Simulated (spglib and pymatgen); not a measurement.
Space group P-6m2 (No. 187); a = 2.8141 Å, b = 2.8141 Å, c = 4.6790 Å, α = 90.00°, β = 90.00°, γ = 120.00°

| atom | site | symmetry | x | y | z |
|---|---|---|---|---|---|
| Ag | 1b | -6m2 | 0.0000 | 0.0000 | 0.5000 |
| Pd | 1e | -6m2 | 0.6667 | 0.3333 | 0.0000 |

Problem. Describe the stacking of atomic layers parallel to (101) and the surface mesh of an ideal cut.

Solution. Surface mesh 2.814 Å × 5.460 Å, angle 104.9°, area 14.85 Å². The stacking repeats (up to a lateral shift) every 2.161 Å. Layers (atoms within 0.1 Å grouped), per mesh:

```
layer  height (Å)  atoms  gap to next (Å)
-----  ----------  -----  ---------------
1            0.00     Ag             0.36
2            0.36     Pd             1.80
```

Structure: Materials Project mp-1183222, relaxed with DFT. Worked out with spglib and pymatgen to 0.01 Å.
